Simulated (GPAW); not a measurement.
**Input and output of a self-consistent single point for HfNi (P1, 4 atoms in the cell) (GPAW)**

Computed with PBEsol, GPAW PAW datasets PBEsol (made by gpaw-setup) (plane waves; GPAW).

Input as run:

```python
from ase import Atoms
from ase.units import GPa
from gpaw import GPAW, PW, FermiDirac

atoms = Atoms(['Hf', 'Hf', 'Ni', 'Ni'],
              cell=[[1.600930, -4.916940, 0.000000],
                    [1.600930, 4.916940, 0.000000],
                    [0.000000, 0.000000, 4.034890]],
              scaled_positions=[[0.859595, 0.139784, 0.745209],
                                [0.146081, 0.861980, 0.249175],
                                [0.576686, 0.408859, 0.755963],
                                [0.417639, 0.589377, 0.249653]],
              pbc=True)

calc = GPAW(mode=PW(850),
            xc='PBEsol',
            kpts={'size': (6, 6, 5), 'gamma': True},
            occupations=FermiDirac(0.1),
            nbands=-12,
            symmetry={'symmorphic': False, 'tolerance': 0.0005},
            maxiter=120,
            txt='-')

atoms.calc = calc

energy = atoms.get_potential_energy()
print('Energy (eV):', round(energy, 6))
forces = atoms.get_forces()
print('Forces (eV/Ang):')
print(forces.round(5))
stress = atoms.get_stress()
print('Stress (GPa, Voigt):', (stress / GPa).round(4))
```

Output, abridged:

```
Input parameters:
  kpts: {gamma: True,
         size: (6, 6, 5)}
  maxiter: 120
  mode: {ecut: 850.0,
         name: pw}
  nbands: -12
  occupations: {fixmagmom: False,
                name: fermi-dirac,
                width: 0.1}
  symmetry: {symmorphic: False,
             tolerance: 0.0005}
  xc: PBEsol

species:
  Hf:
    name: Hafnium
    Z: 72.0
    valence: 12
    core: 60
    charge: 0.0
    file: Hf.PBEsol.gz

    # Using partial waves for Hf as LCAO basis

  Ni:
    name: Nickel
    Z: 28.0
    valence: 16
    core: 12
    charge: 0.0
    file: Ni.PBEsol.gz

    # Using partial waves for Ni as LCAO basis

Reference energy: -902189.928295  # eV

Spin-paired calculation

Convergence criteria:
 Maximum [total energy] change in last 3 cyles: 0.0005 eV / valence electron
 Maximum integral of absolute [dens]ity change: 0.0001 electrons / valence electron
 Maximum integral of absolute [eigenst]ate change: 4e-08 eV^2 / valence electron
 Maximum number of scf [iter]ations: 120

Symmetries present (total): 1
Symmetries with fractional translations: 0
180 k-points: 6 x 6 x 5 Monkhorst-Pack grid + [1/12,1/12,0.000000]
92 k-points in the irreducible part of the Brillouin zone
       k-points in crystal coordinates                weights
   0:     0.00000000    0.00000000    0.00000000          1/180
   1:     0.00000000    0.00000000    0.20000000          2/180
   2:     0.00000000    0.00000000    0.40000000          2/180
   [... 7 lines left out ...]
          ...
  91:     0.50000000    0.50000000    0.40000000          2/180

Wave functions: Plane wave expansion
  Cutoff energy: 850.000 eV
  Number of coefficients (min, max): 3552, 3599
  Pulay-stress correction: 0.000000 eV/Ang^3 (de/decut=0.000000)

Occupation numbers: Fermi-Dirac:
  width: 0.1000  # eV

Eigensolver

Densities:
  Coarse grid: 35*35*28 grid
  Fine grid: 70*70*56 grid
  Total Charge: 0.000000

Density mixing:
  Method: separate
  Backend: pulay
  Linear mixing parameter: 0.05
  old densities: 5
  Damping of long wavelength oscillations: 50

Hamiltonian:
  XC and Coulomb potentials evaluated on a 70*70*56 grid
  External potential:
    NoExternalPotential

XC parameters: PBEsol with 2 nearest neighbor stencil

Number of atoms: 4
Number of atomic orbitals: 50
Number of bands in calculation: 40
Number of valence electrons: 56
Bands to converge: occupied

Density initialized from atomic densities
  40 bands from LCAO basis set

Atomic positions and initial magnetic moments

Positions:
   0 Hf     1.599936   -3.539267    3.006836    ( 0.0000,  0.0000,  0.0000)
   1 Hf     1.613835    3.520032    1.005394    ( 0.0000,  0.0000,  0.0000)
   2 Ni     1.577789   -0.825195    3.050228    ( 0.0000,  0.0000,  0.0000)
   3 Ni     1.612162    0.844425    1.007322    ( 0.0000,  0.0000,  0.0000)

Unit cell:
           periodic     x           y           z      points  spacing
  1. axis:    yes    1.600930   -4.916940    0.000000    35     0.0870
  2. axis:    yes    1.600930    4.916940    0.000000    35     0.0870
  3. axis:    yes    0.000000    0.000000    4.034890    28     0.1441

  Lengths:   5.171003   5.171003   4.034890
  Angles:   90.000000  90.000000 143.930042

Effective grid spacing dv^(1/3) = 0.1228

     iter     time        total  log10-change:
                         energy   eigst   dens
iter:   1 --:--:--   -36.284103
iter:   2 --:--:--   -35.143203   -0.45  -1.38
iter:   3 --:--:--   -34.491863   -0.96  -1.43
iter:   4 --:--:--   -35.146256   -1.30  -1.52
iter:   5 --:--:--   -34.219546   -1.04  -1.61
iter:   6 --:--:--   -34.460114   -1.81  -2.08
iter:   7 --:--:--   -34.196448   -2.42  -1.84
iter:   8 --:--:--   -34.388775   -2.00  -2.22
iter:   9 --:--:--   -34.312651   -1.84  -1.96
iter:  10 --:--:--   -34.190071   -2.93  -2.12
iter:  11 --:--:--   -34.186863   -3.76  -2.92
iter:  12 --:--:--   -34.186779c  -5.14  -3.26
iter:  13 --:--:--   -34.186640c  -5.40  -3.37
iter:  14 --:--:--   -34.186482c  -5.05  -3.40
iter:  15 --:--:--   -34.186475c  -5.82  -3.93
iter:  16 --:--:--   -34.186472c  -6.76  -4.04c
iter:  17 --:--:--   -34.186473c  -6.97  -4.16c
iter:  18 --:--:--   -34.186475c  -7.35  -4.22c
iter:  19 --:--:--   -34.186478c  -6.71  -4.37c
iter:  20 --:--:--   -34.186476c  -7.60c -4.55c

Converged after 20 iterations.

Dipole moment: (-0.003991, -0.003280, -0.048184) |e|*Ang

Energy contributions relative to reference atoms: (reference = -902189.928295)

Kinetic:        +18.688513
Potential:      -16.422943
External:        +0.000000
XC:             -35.718709
Entropy (-ST):   -0.082845
Local:           -0.691915
SIC:             +0.000000
--------------------------
Free energy:    -34.227899
Extrapolated:   -34.186476

Showing only first 2 kpts
 Kpt  Band  Eigenvalues  Occupancy
  0    26      9.40186    1.98520
  0    27     10.38912    0.01374
  0    28     10.71082    0.00055
  0    29     11.28115    0.00000

  1    26      9.44778    1.97668
  1    27      9.87183    1.09943
  1    28     10.55100    0.00274
  1    29     10.90014    0.00008

Fermi level: 9.89178

No gap
No difference between direct/indirect transitions
Energy (eV): -34.186476

Forces in eV/Ang:
  0 Hf    0.01404   -0.05160    0.16019
  1 Hf   -0.14615    0.21834    0.08991
  2 Ni    0.19642    0.08927   -0.22851
  3 Ni   -0.06430   -0.25651   -0.02158

Stress tensor:
     0.002252    -0.000146     0.000196
    -0.000146     0.013680    -0.000104
     0.000196    -0.000104     0.002720
Stress (GPa, Voigt): [ 0.3608  2.1917  0.4358 -0.0166  0.0314 -0.0233]
```

The run converged in 20 iterations. GPAW prints stress with tension positive.

The starting cell comes from a database of computed structures (which also holds hypothetical and non-ambient phases and stackings), without a prior relaxation at this level. Its atoms were displaced at random from the sites of space group no. 63. Spin-orbit coupling is off. Spin polarisation is off.

Cost on one core of a shared machine: roughly 4 min.
